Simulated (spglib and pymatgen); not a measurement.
Space group Pnma (No. 62); a = 11.3534 Å, b = 3.4262 Å, c = 5.3024 Å, α = β = γ = 90.00°

| atom | site | symmetry | x | y | z |
|---|---|---|---|---|---|
| Li | 4c | .m. | 0.0650 | 0.7500 | 0.4021 |
| Gd | 4c | .m. | 0.1402 | 0.2500 | 0.9523 |
| O | 4c | .m. | 0.4740 | 0.2500 | 0.2538 |
| O | 4c | .m. | 0.2022 | 0.7500 | 0.1977 |

**Question.** Decompose the zone-centre vibrations into irreducible representations and say which are IR or Raman active.

**Answer.** Point group mmm, 16 atoms in the primitive cell, 48 modes. Γ = 8Ag + 4B1g + 8B2g + 4B3g + 4Au + 8B1u + 4B2u + 8B3u. Acoustic: B1u + B2u + B3u. IR active: 7B1u + 3B2u + 7B3u. Raman active: 8Ag + 4B1g + 8B2g + 4B3g. Silent: 4Au. (Labels as in phonopy's character tables, standard setting.)

The structure is the DFT-relaxed one (GGA, GGA+U or r2SCAN) of Materials Project entry mp-21332. (spglib and pymatgen; tolerance 0.01 Å.)
